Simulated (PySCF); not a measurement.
Ligands exchanged one at a time, In F-NH2. Isolated molecules, 0 K electronic values unless said otherwise. One relaxed conformer stands for each flexible species; it need not be the lowest. Strings in code marks are SMILES.

Calculation: PBE-D3(BJ)/def2-TZVP // r2SCAN-D4/def2-TZVP run with PySCF. Excitations are Tamm–Dancoff values on a coarser integration grid. The basis has no diffuse functions, so Rydberg states are missing or too high.

```
species                                           S1 oscillator strength  T1 excitation (TDA) (eV)  HOMO–LUMO gap (eV)
------------------------------------------------  ----------------------  ------------------------  ------------------
0 of 3 F replaced by NH2 (`[F][In]([F])[F]`)                       0.000                      4.54                4.78
1 of 3 F replaced by NH2 (`[NH2][In]([F])[F]`)                         …                      3.47                3.82
2 of 3 F replaced by NH2 (`[NH2][In]([NH2])[F]`)                   0.004                      3.76                4.01
3 of 3 F replaced by NH2                                               …                         …                3.86
```

### Question
Fill in the missing entries.

### Answer

- 1 of 3 F replaced by NH2 (`[NH2][In]([F])[F]`), S1 oscillator strength: 0.045
- 3 of 3 F replaced by NH2, S1 oscillator strength: 0.003
- 3 of 3 F replaced by NH2, T1 excitation (TDA) (eV): 3.62
